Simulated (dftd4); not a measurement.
C3H12BN, charge -1, doublet, at the geometry of the source list (a state made from the parent by changing its charge; the spin is typed, not shown lowest); D4 for tpssh in dftd4 4.2.0.

Input for dftd4:
```
$ dftd4 mol.xyz --func tpssh --charge -1 --json dftd4.json --noedisp

# file mol.xyz
17

B      0.73750000     1.03520000     0.98470000
H      1.90450000     0.92400000     0.77220000
H      0.32390000     2.11630000     0.70250000
H      0.44290000     0.70950000     2.09220000
C      0.28370000     0.31700000    -1.41040000
N     -0.02000000    -0.02810000    -0.02680000
C     -1.46080000     0.04080000     0.18640000
C      0.44840000    -1.38070000     0.25100000
H     -0.19710000    -0.37960000    -2.10670000
H      1.36090000     0.29130000    -1.56150000
H     -0.06310000     1.32760000    -1.61550000
H     -1.68590000    -0.21350000     1.22000000
H     -1.99290000    -0.64740000    -0.48030000
H     -1.80510000     1.05680000     0.00480000
H     -0.04610000    -2.11190000    -0.39860000
H      1.52390000    -1.43000000     0.09490000
H      0.24530000    -1.62730000     1.29110000
```

Output, abridged:

```
                    ____  _____ _____     ____  _  _
      -------------|  _ \|  ___|_   _|---|  _ \| || |------------
     |             | | | | |_    | | ___ | | | | || |_           |
     |             | |_| |  _|   | ||___|| |_| |__   _|          |
     |             |____/|_|     |_|     |____/   |_|            |
     |             ===================================           |
     |            E. Caldeweyher, S. Ehlert & S. Grimme          |
     |          Mulliken Center for Theoretical Chemistry        |
     |                    University of Bonn                     |
      -----------------------------------------------------------

Rational (Becke-Johnson) damping: tpssh-D4-ATM
---------------------
  s6         1.0000
  s8         1.8590
  s9         1.0000
  a1         0.4429
  a2         4.6023
 alp        16.0000
--------------------

Dispersion energy:      -1.8791133531347E-02 Eh

[Info] JSON dump of results written to 'dftd4.json'
```
